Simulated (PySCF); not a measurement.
Gas-phase reaction: 2 SnCl2 + 2 O ⇌ Sn2O2 + 2 Cl2

Computed with PySCF and rigid-rotor harmonic-oscillator thermochemistry at 1 bar. † marks an energy on the PBE0/def2-TZVP geometry and frequencies; other levels use their own. MP2 and CCSD(T) freeze the core. Open shells (unrestricted): O (multiplicity 3); the rest are closed-shell singlets. Spin-orbit splitting is ignored; it lowers the true energy and changes the entropy of O. Sn: scalar-relativistic def2 core potential, no spin-orbit coupling. Sn2O2: computed as isolated molecules; such fragments, hydroxides, amides, oligomers or adducts are transient or little studied in the gas. MP2 isn't extrapolated to the basis-set limit. CCSD(T) isn't extrapolated to the basis-set limit. Warning, large T1 diagnostic: Sn2O2 (CCSD(T)/def2-TZVPP†).

| level | ΔH°(298 K), kJ |
|---|---|
| BLYP/def2-TZVP† | -356 |
| CCSD(T)/def2-TZVPP† | -297 |
| HF/def2-TZVP† | 210 |
| MP2/def2-SVP† | ? |
| MP2/def2-TZVPP† | -363 |
| PBE/def2-SVP | -337 |
| PBE/def2-TZVP† | ? |
| PBE0/def2-QZVP† | ? |
| PBE0/def2-TZVP | ? |
| LDA/def2-TZVP† | -576 |
| ωB97X-V/def2-TZVP† | -312 |

Question: Complete the blanks.

Answer: 
- MP2/def2-SVP†, ΔH°(298 K), kJ: -252
- PBE/def2-TZVP†, ΔH°(298 K), kJ: -392
- PBE0/def2-QZVP†, ΔH°(298 K), kJ: -298
- PBE0/def2-TZVP, ΔH°(298 K), kJ: -287
